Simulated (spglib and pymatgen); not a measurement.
**Sm(BRh)₄ in P4₂/nmc**

```cif
data_B8Rh8Sm2
_chemical_formula_sum 'Sm2 B8 Rh8'
_space_group_name_H-M_alt 'P42/nmc :1'
_space_group_IT_number 137
_space_group_name_Hall 'P 4n 2n -1n'
_cell_length_a 5.33101
_cell_length_b 5.33101
_cell_length_c 7.47122
_cell_angle_alpha 90.000
_cell_angle_beta 90.000
_cell_angle_gamma 90.000
loop_
_space_group_symop_operation_xyz
  'x, y, z'
  '-y+1/2, x+1/2, z+1/2'
  '-x, -y, z'
  'y+1/2, -x+1/2, z+1/2'
  'x+1/2, -y+1/2, -z+1/2'
  '-y, -x, -z'
  '-x+1/2, y+1/2, -z+1/2'
  'y, x, -z'
  '-x+1/2, -y+1/2, -z+1/2'
  'y, -x, -z'
  'x+1/2, y+1/2, -z+1/2'
  '-y, x, -z'
  '-x, y, z'
  'y+1/2, x+1/2, z+1/2'
  'x, -y, z'
  '-y+1/2, -x+1/2, z+1/2'
loop_
_atom_site_label
_atom_site_type_symbol
_atom_site_symmetry_multiplicity
_atom_site_Wyckoff_symbol
_atom_site_fract_x
_atom_site_fract_y
_atom_site_fract_z
_atom_site_occupancy
Sm1 Sm 2 a 0.00000 0.00000 0.00000 1
B1 B 8 g 0.33007 0.00000 0.34880 1
Rh1 Rh 8 g 0.00000 0.24848 0.35566 1
```

### Question
How many optical modes are there at Γ, of which symmetry, and which show in IR and Raman spectra?

### Answer
Point group 4/mmm, 18 atoms in the primitive cell, 54 modes. Γ = 4A1g + 2A2g + 5B1g + 2B2g + 7Eg + 2A1u + 5A2u + 2B1u + 4B2u + 7Eu. Acoustic: A2u + Eu. IR active: 4A2u + 6Eu. Raman active: 4A1g + 5B1g + 2B2g + 7Eg. Silent: 2A2g + 2A1u + 2B1u + 4B2u. (Labels as in phonopy's character tables, standard setting.)

### Question
Which tensor components does the point group allow?

### Answer
| Property | Value |
|---|---|
| Point group | 4/mmm |
| Centre of inversion | yes |
| Chiral (Sohncke) group | no |
| Spontaneous polarisation | forbidden |
| Dielectric tensor | 2 independent; non-zero ε11, ε22, ε33 |
| Piezoelectric tensor | all zero |
| Elastic tensor | 6 independent; non-zero C11, C12, C13, C22, C23, C33, C44, C55, C66 |

(Cartesian frame: a along x, b in the xy plane; Voigt indices.)

Structure: Materials Project mp-978569, relaxed with DFT. Worked out with spglib and pymatgen to 0.01 Å.
